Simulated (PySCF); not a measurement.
Gas-phase reaction: 3 SiOCl₂ + 3 H₂SiO ⇌ 4 SiCl + 2 SiH₃Cl + 2 O₃

Method: PySCF energies plus ideal-gas RRHO corrections (1 bar). † marks an energy on the PBE0/def2-TZVP geometry and frequencies. MP2 and CCSD(T) freeze the core. Open shells (unrestricted): SiCl (multiplicity 2); the rest are closed-shell singlets. Spin-orbit splitting is ignored; it lowers the true energy and changes the entropy of SiCl. B3LYP is the form with VWN-RPA correlation. SiOCl₂, H₂SiO: computed as isolated molecules; such fragments, hydroxides, amides, oligomers or adducts are transient or little studied in the gas. MP2 isn't extrapolated to the basis-set limit. CCSD(T) isn't extrapolated to the basis-set limit. Strong static correlation: O₃. Warning, large T1 diagnostic: H₂SiO, O₃ (CCSD(T)/def2-SVP†).

PBE/def2-TZVP† gives ΔH°(298 K) = 2082 kJ.

Question: What do B3LYP/def2-TZVP†, MP2/def2-SVP†, CCSD(T)/def2-SVP† give?

Answer: B3LYP/def2-TZVP†: 2201 kJ; MP2/def2-SVP†: 2157 kJ; CCSD(T)/def2-SVP†: 2030 kJ. For scale, ΔH°(298 K) is 2082 kJ at this level, 2297 kJ at ωB97M-V/def2-TZVP†, and runs from 1922 to 3128 kJ over the 20 levels computed.
